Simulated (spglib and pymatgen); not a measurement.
A powder of BaHoFe$_{4}$O$_{7}$ is tetragonal.

Simulated powder pattern, Co Kα, λ = 1.79026 Å (kinematic, ideal powder, no thermal factors, no anomalous dispersion; the 18 strongest lines at most, above 1 %, up to 2θ = 90°):

| 2θ (°) | I/Imax (%) |
|---|---|
| 19.67 | 17 |
| 32.18 | 63 |
| 32.81 | 31 |
| 37.45 | 51 |
| 38.54 | 100 |
| 39.95 | 26 |
| 50.62 | 6.4 |
| 56.97 | 16 |
| 58.17 | 28 |
| 60.10 | 15 |
| 61.65 | 13 |
| 62.41 | 24 |
| 67.32 | 34 |
| 68.78 | 15 |
| 75.20 | 5.9 |
| 78.32 | 7.8 |
| 79.66 | 5.1 |
| 81.03 | 12 |

**Question.** Index the lines and give the lattice centring and cell parameters.

**Answer.** Centring I, a = b = 6.339 Å, c = 9.315 Å, α = β = γ = 90.00°. Lines: 19.67° (101), 32.18° (112), 32.81° (200), 37.45° (103), 38.54° (121)+(211), 39.95° (202), 50.62° (123)+(213), 56.97° (204), 58.17° (132)+(312), 60.10° (105), 61.65° (303), 62.41° (231)+(321), 67.32° (224), 68.78° (400), 75.20° (116), 78.32° (240)+(420), 79.66° (305), 81.03° (413)+(143). The structure behind the pattern has space group I-4 (No. 82); the lines alone need not fix it.

The structure is the DFT-relaxed one (GGA, GGA+U or r2SCAN) of Materials Project entry mp-1104176. Worked out with spglib and pymatgen to 0.01 Å.
